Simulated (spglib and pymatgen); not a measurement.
```cif
data_Eu8P12Zn8
_chemical_formula_sum 'Eu8 Zn8 P12'
_space_group_name_H-M_alt 'C2/m'
_space_group_IT_number 12
_space_group_name_Hall '-C 2y'
_cell_length_a 15.49342
_cell_length_b 4.10209
_cell_length_c 11.47526
_cell_angle_alpha 90.000
_cell_angle_beta 126.564
_cell_angle_gamma 90.000
loop_
_atom_site_label
_atom_site_type_symbol
_atom_site_symmetry_multiplicity
_atom_site_Wyckoff_symbol
_atom_site_fract_x
_atom_site_fract_y
_atom_site_fract_z
_atom_site_occupancy
Eu1 Eu 4 i 0.26996 0.00000 0.66695 1
Eu2 Eu 4 i 0.39188 0.00000 0.04845 1
Zn1 Zn 4 i 0.04133 0.00000 0.31635 1
Zn2 Zn 4 i 0.40960 0.00000 0.34824 1
P1 P 4 i 0.07222 0.00000 0.11889 1
P2 P 4 i 0.15243 0.00000 0.79794 1
P3 P 4 i 0.38705 0.00000 0.53976 1
```

Q: How many optical modes are there at Γ, of which symmetry, and which show in IR and Raman spectra?

A: Point group 2/m, 14 atoms in the primitive cell, 42 modes. Γ = 14Ag + 7Bg + 7Au + 14Bu. Acoustic: Au + 2Bu. IR active: 6Au + 12Bu. Raman active: 14Ag + 7Bg. Silent: none. (Labels as in phonopy's character tables, standard setting.)

Q: Can this crystal be polar, piezoelectric or chiral, and how many independent tensor components has it?

A: 
| Quantity | Result |
|---|---|
| Point group | 2/m |
| Centre of inversion | yes |
| Chiral (Sohncke) group | no |
| Spontaneous polarisation | forbidden |
| Dielectric tensor | 4 independent; non-zero ε11, ε22, ε33, ε13 |
| Piezoelectric tensor | all zero |
| Elastic tensor | 13 independent; non-zero C11, C12, C13, C15, C22, C23, C25, C33, C35, C44, C46, C55, C66 |

(Cartesian frame: b along y, a along x; Voigt indices.)

Coordinates from mp-1104145 of the Materials Project (computed, not measured). By spglib and pymatgen, symprec 0.01 Å.
